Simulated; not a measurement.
## La2MgMnO6: orbital moments and g values

Wanted: g, the zero-field splitting and the hyperfine couplings of La2MgMnO6.

Calculated with an electronic-structure code; DFT, PBE+U, plane-wave PAW, PAW set soft_2, collinear spin, scalar-relativistic.

## 1. Set-up

Symmetry: R-3, No. 148, trigonal system. The conventional cell has a = 5.584 Å, b = 5.584 Å, c = 13.386 Å, α = 90.00°, β = 90.00°, γ = 120.00°. La has 9 O at 2.42 to 2.81 Å nearest. Nearest to Mn lie 6 O at 1.93 Å. Nearest to Mg lie 6 O at 2.06 Å. Nearest to O lie 1 Mn at 1.93 Å and 1 Mg at 2.06 Å and 3 La at 2.42 to 2.81 Å. Farther neighbours and most contacts between anions are not listed.

The structure is a relaxed one from the Materials Project, so its cell can be off by a few per cent.

The primitive cell that is run holds one Mn ion, whose images are parallel to it.

## 2. The main run

One collinear run gives the spin density, also at the nuclei; a second pass then couples the two spin channels by spin-orbit coupling for several directions of the moment, which gives orbital moments and direction energies. U = 4 eV on Mn is meant to offset the tendency of semilocal functionals to spread the spin.

Input file input.yaml:

```yaml
crystal:
  lattice:
    - [2.7918595129, 1.6118808413, 4.4619487866]
    - [-2.7918595129, 1.6118808413, 4.4619487866]
    - [0.0, -3.2237616826, 4.4619487866]
  atoms:
    - { symbol: La, position: [0.7490946667, 0.7490946667, 0.7490946667] }
    - { symbol: La, position: [0.2509053333, 0.2509053333, 0.2509053333] }
    - { symbol: Mn, position: [0.5, 0.5, 0.5], spin: 3.0 }
    - { symbol: Mg, position: [0.0, 0.0, 0.0] }
    - { symbol: O, position: [0.737821, 0.325738, 0.191324] }
    - { symbol: O, position: [0.325738, 0.191324, 0.737821] }
    - { symbol: O, position: [0.191324, 0.737821, 0.325738] }
    - { symbol: O, position: [0.674262, 0.808676, 0.262179] }
    - { symbol: O, position: [0.262179, 0.674262, 0.808676] }
    - { symbol: O, position: [0.808676, 0.262179, 0.674262] }
magnetization:
  spin_polarized: true
kpoints:
  mp_grid: { grid: [4, 4, 4] }
scf:
  lower_state_search: "off"
  occupations: { method: fermi_dirac, width: 0.01 }
hamiltonian:
  xc: pbe
  hubbard: [{ species: Mn, l: d, u_eff: 4 }]
output:
  efg:
    contact_densities: true
    quadrupole_moments_barn: { La: 0.206, Mn: 0.33, Mg: 0.1994, O: -0.02558 }
  forces: true
  eigenstates:
    nscf_kmesh: { grid: [4, 4, 4] }
    top_band: c62
    magnetocrystalline_anisotropy:
      directions:
# [... lines on directions and stored grids left out ...]
```

On the command line:

```sh
dft run input.yaml --threads 2 --pin off --max-ram 5120MiB --backend cpu --events-out ev --progress --plain --runs-dir out
```

Numbers of over 12 decimals in the logs are rounded to 6 here.

The program printed:

```text
[...]
La: output.efg is read without spin–orbit coupling, which moves field gradients at and beside such atoms by some per cent and up to a factor of two; PAW files take it under magnetization.noncollinear and magnetization.spin_orbit
Engine: dft, aarch64-unknown-linux-gnu
Pseudopotentials: kind: paw
Pseudopotential: La, paw, valence charge 11, recommended cutoff 420 eV (normal), La.paw
Pseudopotential: Mn, paw, valence charge 15, recommended cutoff 420 eV (normal), Mn.paw
Pseudopotential: Mg, paw, valence charge 10, recommended cutoff 420 eV (normal), Mg.paw
Pseudopotential: O, paw, valence charge 6, recommended cutoff 420 eV (normal), O.paw
Functional definition: PBE
  parameter kappa = 0.804
  parameter beta = 0.066725
  exchange = pbe_x(kappa = kappa, mu = beta*pi^2/3)
  correlation = pbe_c(beta = beta)
Crystal: 10 atoms, lattice volume = 120.476 Å³
Basis set: ecut = 420 eV, 2367 PW (Γ), exchange–correlation on 80×80×80 points (8 copies of the dense FFT grid, shifted against one another)
Bands: 53, of which v1, the nominal top of the filled ones, is band 42 counted from 1 (41 counted from 0)
Symmetry: 6 space group operations
Space group: R-3 (ITA 148), of the structure as read, at distance tolerance 4.9e-5 Å
Magnetic group: BNS 148.17 (UNI 1247), of the structure as read, at distance tolerance 4.9e-5 Å
k-points: 14 of 64
Non-local potential: La, projectors of the file, l = 0: 3, l = 1: 2, l = 2: 2, l = 3: 3
Non-local potential: Mn, projectors of the file, l = 0: 3, l = 1: 2, l = 2: 3, l = 3: 1
Non-local potential: Mg, projectors of the file, l = 0: 3, l = 1: 2, l = 2: 1
Non-local potential: O, projectors of the file, l = 0: 2, l = 1: 2, l = 2: 1
PAW form: soft (Blöchl's): semilocal exchange-correlation on the pseudo side does not see the compensation charge
PAW one-centre angular grid: La, 590 points (default); XC on 64 Gauss nodes
PAW one-centre angular grid: Mn, 590 points (default); XC on 64 Gauss nodes
PAW one-centre angular grid: Mg, 110 points (default); XC on 64 Gauss nodes
PAW one-centre angular grid: O, 110 points (default); XC on 64 Gauss nodes
Initial density: superposition of atomic densities (chi_scale 0.1, normalization cell, long waves kept (reshape's long-wave potential 0.00 eV rms))
Starting moments: Σ|m| = 3 μB on 1 of 10 sites
Initial wavefunctions: pseudopotential atomic-orbital guess
Functional: x = pbe(κ = 0.804, μ = 0.219515), c = pbe(β = 0.066725)
SCF iter   1: F=—  HF=-21738.199347 eV  |F-HF|=—  |Δ(HF+E_count)|=         —  Δρ=6.14e-2 (↑6.14e-2 ↓2.84e-2)  dr2=6.45e0  dr2_m=8.13e-1  M=3.000 μB ∫|m|=3.876 μB  β_m=0.30  ethr=3.10e-3  ⟨swp⟩=4.5  Hψ=4737  notcnv=0
preconditioner: auto → Resta (q_TF=auto, 2.564 Å⁻¹)  ε∞=7.8  [insulator: Δε(μ)=0.893 eV  Ē_g=10.297 eV  σ=0.010 eV  W_gap=1.00  n_scr=26 (ndim 8)  ℏωp=26.9 eV  f_vac=0.000  D(μ)=0.00/eV (n_scr^D=0)  ε∞_Penn≈7.8]
spin=Collinear: Resta preconditioning applied to the charge; magnetization (m = ρ↑ − ρ↓) channel mixes plain (no charge-response kernel on spin).
SCF iter   2: F=—  HF=-21737.859216 eV  |F-HF|=—  |Δ(HF+E_count)|=   3.40e-1  Δρ=2.70e-2 (↑2.38e-2 ↓2.70e-2)  dr2=1.31e0  dr2_m=3.34e-1  M=3.000 μB ∫|m|=3.814 μB  β_m=0.30  ethr=3.10e-3  ⟨swp⟩=3.2  Hψ=3100  notcnv=0  defer=134
Mixer restart at iter 2: flushing history
spin-set hold released at iteration 2 (the charge has settled, or the pull on large starting moments outlasts its swing): the magnetisation degrees of freedom join the quasi-Newton model from the next iteration; the mixer history was flushed
SCF iter   3: F=—  HF=-21738.120543 eV  |F-HF|=—  |Δ(HF+E_count)|=   2.61e-1  Δρ=1.89e-2 (↑1.89e-2 ↓1.75e-2)  dr2=6.10e-1  dr2_m=1.83e-1  M=3.000 μB ∫|m|=3.815 μB  β_m=0.60  ethr=1.58e-3  ⟨swp⟩=2.6  Hψ=1952  notcnv=0  defer=134
SCF iter   4: F=—  HF=-21738.539976 eV  |F-HF|=—  |Δ(HF+E_count)|=   4.19e-1  Δρ=1.30e-2 (↑1.30e-2 ↓8.44e-3)  dr2=5.16e-1  dr2_m=1.13e-2  M=3.000 μB ∫|m|=3.714 μB  β_m=0.50  ethr=7.35e-4  ⟨swp⟩=4.2  Hψ=2992  notcnv=0  defer=137
SCF iter   5: F=—  HF=-21738.500722 eV  |F-HF|=—  |Δ(HF+E_count)|=   3.93e-2  Δρ=3.04e-3 (↑3.04e-3 ↓2.81e-3)  dr2=1.33e-2  dr2_m=5.38e-3  M=3.000 μB ∫|m|=3.716 μB  β_m=0.75  ethr=6.22e-4  ⟨swp⟩=3.2  Hψ=2487  notcnv=0  defer=169
SCF iter   6: F=—  HF=-21738.512393 eV  |F-HF|=—  |Δ(HF+E_count)|=   1.17e-2  Δρ=1.63e-3 (↑1.63e-3 ↓1.26e-3)  dr2=4.81e-3  dr2_m=1.17e-3  M=3.000 μB ∫|m|=3.666 μB  β_m=0.80  ethr=1.60e-5  ⟨swp⟩=4.8  Hψ=2603  notcnv=0  defer=171
SCF iter   7: F=—  HF=-21738.513723 eV  |F-HF|=—  |Δ(HF+E_count)|=   1.33e-3  Δρ=7.64e-4 (↑1.93e-4 ↓7.64e-4)  dr2=8.86e-4  dr2_m=1.70e-4  M=3.000 μB ∫|m|=3.636 μB  β_m=0.89  ethr=5.79e-6  ⟨swp⟩=3.4  Hψ=2496  notcnv=0  defer=171
SCF iter   8: F=—  HF=-21738.513878 eV  |F-HF|=—  |Δ(HF+E_count)|=   1.55e-4  Δρ=4.45e-4 (↑4.45e-4 ↓9.55e-5)  dr2=3.11e-4  dr2_m=3.66e-5  M=3.000 μB ∫|m|=3.621 μB  β_m=0.95  ethr=1.07e-6  ⟨swp⟩=2.1  Hψ=2375  notcnv=0  defer=171
SCF iter   9: F=—  HF=-21738.513903 eV  |F-HF|=—  |Δ(HF+E_count)|=   2.50e-5  Δρ=3.30e-4 (↑3.30e-4 ↓8.17e-5)  dr2=1.86e-4  dr2_m=1.79e-5  M=3.000 μB ∫|m|=3.616 μB  β_m=0.97  ethr=3.74e-7  ⟨swp⟩=2.0  Hψ=1756  notcnv=0  defer=171
SCF iter  10: F=—  HF=-21738.513884 eV  |F-HF|=—  |Δ(HF+E_count)|=   1.87e-5  Δρ=3.78e-5 (↑3.78e-5 ↓3.74e-5)  dr2=2.16e-7  dr2_m=1.52e-6  M=3.000 μB ∫|m|=3.614 μB  β_m=0.99  ethr=2.24e-7  ⟨swp⟩=2.3  Hψ=2393  notcnv=0  defer=171
SCF iter  11: F=—  HF=-21738.513886 eV  |F-HF|=—  |Δ(HF+E_count)|=   1.30e-6  Δρ=6.43e-6 (↑6.43e-6 ↓5.69e-6)  dr2=3.59e-8  dr2_m=2.68e-8  M=3.000 μB ∫|m|=3.612 μB  β_m=0.98  ethr=1.20e-10  ⟨swp⟩=17.6  Hψ=12483  notcnv=0
iter 12 met the thresholds in force, and the SCF goes on: an eigenvalue changes by 1.83 meV, over its tolerance of 0.50 meV (output.eigenvalues, Limitations)
SCF iter  12: F=-21738.513885 eV  HF=-21738.513886 eV  |F-HF|=8.28e-8  |Δ(HF+E_count)|=   2.56e-8  Δρ=5.89e-6 (↑5.89e-6 ↓2.76e-6)  dr2=9.26e-8  dr2_m=3.25e-9  M=3.000 μB ∫|m|=3.612 μB  β_m=0.96  ethr=4.32e-11  ⟨swp⟩=5.8  Hψ=8800  notcnv=0
SCF iter  13: F=-21738.513886 eV  HF=-21738.513886 eV  |F-HF|=9.82e-10  |Δ(HF+E_count)|=   1.09e-8  Δρ=7.59e-7 (↑7.59e-7 ↓4.29e-7)  dr2=1.73e-9  dr2_m=7.68e-11  M=3.000 μB ∫|m|=3.612 μB  ethr=4.32e-11  ⟨swp⟩=5.6  Hψ=8883  notcnv=0
SCF 1 converged in 13 iterations: F = -21738.513886 eV  dr2 = 1.73e-9
  greatest PAW one-centre occupation: 1.000 electrons in one spin orbital (limit 2), on the Mg atom at site 3 (counted from 0), in its partial waves of l = 0
NSCF: frozen V_eff on 14 k-points
Magnetocrystalline anisotropy: 0 of 14 k-points coupled
Magnetocrystalline anisotropy: 14 of 14 k-points coupled
SCF converged after 13 iterations
an eigenvalue changed by more than its tolerance at an iteration that met the thresholds in force, so the SCF went on 1 time: the last check found none over its tolerance
Magnetization: 3.0000 μB (43.0000 up, 40.0000 down)
Absolute magnetization: 3.6324 μB (∫|ρ↑−ρ↓|, with the PAW one-centre terms)
Spin contamination: 0.1065 ħ² per cell (⟨S²⟩ above its minimum at these occupations)
Per-site moments (μB) at R_I (Å): [(0.00768011, 0.997324), (0.00768011, 0.997324), (2.707991, 0.796070), (-0.00355035, 0.850597), (-0.024407, 0.796070), (-0.024407, 0.796070), (-0.024407, 0.796070), (-0.024407, 0.796070), (-0.024407, 0.796070), (-0.024407, 0.796070)]
Free energy (F): -21738.513886 eV
Harris-Foulkes:  -21738.513886 eV  (|F-HF|=9.82e-10)
Internal energy: -21738.513886 eV  (E = F + TS)
E sigma→0 (E₀):  -21738.513886 eV
Fermi energy:    11.692169 eV
[...]
--- Forces (eV/Å), atoms counted from 1 ---
  atom   1  La    -0.00000000    -0.00000000    -0.00079060
  atom   2  La     0.00000000     0.00000000     0.00079060
  atom   3  Mn     0.00000000    -0.00000000     0.00000000
  atom   4  Mg     0.00000000     0.00000000    -0.00000000
  atom   5  O     -0.05700201    -0.06285780     0.05685220
  atom   6  O     -0.02593544     0.08079409     0.05685220
  atom   7  O      0.08293745    -0.01793629     0.05685220
  atom   8  O      0.02593544    -0.08079409    -0.05685220
  atom   9  O      0.05700201     0.06285780    -0.05685220
  atom  10  O     -0.08293745     0.01793629    -0.05685220
  max |Σ_I F_I| component: 3.82e-17 eV/Å
--- PAW observables at the nuclei: V_zz in 10²¹ V/m², potentials from the cell's mean, atoms counted from 1 ---
  atom   1  La V_zz =    +9.632352   η = 0.0000   by run symmetry: allowed   C_q = +47.9793 MHz
            electrostatic potential = -9877.411173 V   contact ρ = 2247068.876141 e/Å³   contact ρ_s (e/Å³): all electrons +0.478779, valence +0.488954
  atom   2  La V_zz =    +9.632352   η = 0.0000   by run symmetry: allowed   C_q = +47.9793 MHz
            electrostatic potential = -9877.411173 V   contact ρ = 2247068.876141 e/Å³   contact ρ_s (e/Å³): all electrons +0.478779, valence +0.488954
  atom   3  Mn V_zz =    +0.236004   η = 0.0000   by run symmetry: allowed   C_q = +1.8832 MHz
            electrostatic potential = -3030.801437 V   contact ρ = 87801.227925 e/Å³   contact ρ_s (e/Å³): all electrons -2.475090, valence +4.209764
  atom   4  Mg V_zz =    +0.324462   η = 0.0000   by run symmetry: allowed   C_q = +1.5644 MHz
            electrostatic potential = -1109.262860 V   contact ρ = 7796.333009 e/Å³   contact ρ_s (e/Å³): all electrons -0.041784, valence -0.041028
[...]
atom   9  O  V_zz =    +5.701104   η = 0.2948   by run symmetry: allowed   C_q = -3.5263 MHz
            electrostatic potential = -628.419751 V   contact ρ = 2157.147255 e/Å³   contact ρ_s (e/Å³): all electrons -0.004690, valence -0.043109
  atom  10  O  V_zz =    +5.701104   η = 0.2948   by run symmetry: allowed   C_q = -3.5263 MHz
            electrostatic potential = -628.419751 V   contact ρ = 2157.147255 e/Å³   contact ρ_s (e/Å³): all electrons -0.004690, valence -0.043109
--- Band table (eV; the first three rows and the last of 28) ---
[...]
Occupation matrices written to <dir>
```

Wall time 1.7 min (2 threads of Arm Neoverse V2, shared host); peak memory 0.72 GiB.

The cell carries 3.00 μB, S = 3/2 on each ion. Mn (atom 3) has 6 O at 1.93 Å round it and 2.71 μB in its sphere.

Energies and orbital moments by direction:

| direction | energy (meV) | orbital moment (μB) | on atom 3 (μB) |
| --- | --- | --- | --- |
| [1 0 0] | 0.0000 | -0.0103 | -0.0149 |
| [0 1 0] | 0.0000 | -0.0103 | -0.0149 |
| [0 0 1] | -0.0661 | -0.0132 | -0.0181 |
| [1 1 0] | 0.0000 | -0.0103 | -0.0149 |
| [1 0 1] | -0.0331 | -0.0118 | -0.0165 |
| [0 1 1] | -0.0331 | -0.0118 | -0.0165 |
| [1 1 1] | -0.0220 | -0.0113 | -0.0160 |

With g(n) = 2.0023 + L(n)/S, L and S summed over the cell's ions (S = 3/2), fitted to a symmetric tensor and averaged over the point group, the principal values are:

| g | axis x | axis y | axis z |
| --- | --- | --- | --- |
| 1.9935 | 0.00 | 0.00 | 1.00 |
| 1.9954 | 0.00 | 1.00 | 0.00 |
| 1.9954 | 1.00 | 0.00 | 0.00 |

The direction energies per ion, fitted to a tensor and divided by S(S − 1/2), give D = -0.355 cm⁻¹ (-10.6 GHz).

Contact couplings, A_iso = (4μ₀/3h) μB g_N μN ρ_s(0)/2S, with the ion's S:

| atom | nucleus | atoms with this value | A_iso (MHz) |
| --- | --- | --- | --- |
| 3 | ⁵⁵Mn | 1 | -135.0 |
| 1 | ¹³⁹La | 2 | 15.0 |
| 4 | ²⁵Mg | 1 | 0.6 |
| 5 | ¹⁷O | 6 | 0.1 |

The ion's own value rests on core polarisation and comes out too small in this program at this level.

## 3. Cost against result

No level is known beforehand to be right for these quantities, so the functional, U and numerical settings are varied. All functionals run on PAW datasets made for PBE.

Times are on 2 threads of Arm Neoverse V2, shared host.

| run | mesh | time | moment (μB) | g₁ | g₂ | g₃ | D (MHz) | A_iso ⁵⁵Mn (MHz) | A_iso ¹³⁹La (MHz) |
| --- | --- | --- | --- | --- | --- | --- | --- | --- | --- |
| PBE+U Mn 4 eV | 4×4×4 | 1.7 min | 3.00 | 1.9935 | 1.9954 | 1.9954 | -10649 | -135.0 | 15.0 |
| PBE | 4×4×4 | 95 s | 3.00 | 1.9909 | 1.9937 | 1.9937 | -9424 | -127.3 | 18.9 |
| PBE+U Mn 6 eV | 4×4×4 | 99 s | 3.00 | 1.9946 | 1.9959 | 1.9959 | -11981 | -139.3 | 13.5 |
| PBE+U Mn 4 eV, smearing 0.05 eV | 4×4×4 | 100 s | 3.00 | 1.9935 | 1.9954 | 1.9954 | -10649 | -135.0 | 15.0 |
| PBEsol+U Mn 4 eV | 4×4×4 | 1.7 min | 3.00 | 1.9931 | 1.9950 | 1.9950 | -11811 | -142.0 | 16.4 |

## 4. A poor choice and what it does

One setting is now spoilt on purpose, to see whether the program objects and how far the results move.

Changes to input.yaml since step 2:

```diff
@@ -24,4 +24,3 @@
 hamiltonian:
-  xc: pbe
-  hubbard: [{ species: Mn, l: d, u_eff: 4 }]
+  xc: hse06
 output:
```

The program printed:

```text
Error: output.eigenstates.magnetocrystalline_anisotropy with hamiltonian.xc: <hybrid> — how exact exchange answers the magnetisation across the run's that the coupling raises is not made; drop magnetocrystalline_anisotropy, or use a semilocal functional
```

The job ended after 0.02 s (2 threads; peak memory 0.032 GiB).

The program refused the input. The fault: the pass isn't served under hybrids. The fix: run the pass with a semilocal functional, with U if needed.

## 5. Summary of results

* spin: S = 3/2 on Mn (as for Mn⁴⁺ d³), 6 O at 1.93 Å
* g: ⊥ 1.9954, ∥ 1.9935
* D: -0.355 cm⁻¹ (-10.6 GHz)
* A_iso on Mn, atom 3: -135.0 MHz (⁵⁵Mn)
* A_iso on La, atom 1: 15.0 MHz (¹³⁹La)
* A_iso on Mg, atom 4: 0.6 MHz (²⁵Mg), unsettled: 0.2 to 0.8 over the runs
* A_iso on O, atom 5: 0.1 MHz (¹⁷O), unsettled: -0.9 to 0.9 over the runs

In words: As a paramagnet of local spins, La2MgMnO6 has S = 3/2 on each ion and g = ⊥ 1.9954, ∥ 1.9935, with D = -0.355 cm⁻¹ (-10.6 GHz) (PBE+U Mn 4 eV); the run puts the contact coupling on Mn at -135 MHz. The shift is negative: in a shell less than half full the orbital moment opposes the spin. D < 0: the spin prefers the main axis. The mean g shift is -0.010 at U = 0 eV, -0.008 at U = 4 eV and -0.007 at U = 6 eV. The run with smearing 0.05 eV moves g by less than 0.0001. Over the levels the principal g values move by up to 0.0037. The ion's own sphere gives a mean shift of -0.011 against -0.008 for the cell: the other atoms hold an orbital moment of opposite sign that cancels part of the ion's. Over the levels whose D holds up it spans -0.4 cm⁻¹ (-12 GHz) to -0.314 cm⁻¹ (-9.42 GHz). Orbital moments are counted in the atomic spheres alone. The contact coupling of a d ion comes from core polarisation, which the runs underestimate, at times by more than half, by the functional and perhaps by the program's treatment of the core; the orbital part of the hyperfine coupling isn't included. Contact couplings are scalar-relativistic, without spin-orbit terms, which matters on the heavy nuclei. The parallel pattern is a device, not a claim about the crystal's order. In it the couplings also hold the fields sent by neighbouring ions, which cancel in part in other patterns, so they aren't those of a dilute ion. In a concentrated magnet the direction energies also hold anisotropic exchange, and the dipolar anisotropy, which can be as large as this, is left out, so the crystal's easy axis can differ.

[Logs are printed without paths, hosts, clocks, repeated set-up lines and the standing remarks that a program may print on its own settings, such as how far it seeks lower states.]

[Hosts, paths, dates, database ids (printed as entryN), source tags and the programs' standing remarks are cut or masked in the printed files.]

[A later check with an all-electron program, on Mn²⁺ in one crystal, gave about the same coupling, so for Mn the shortfall against experiment is probably not the program's treatment of the core; other ions were not checked so.]
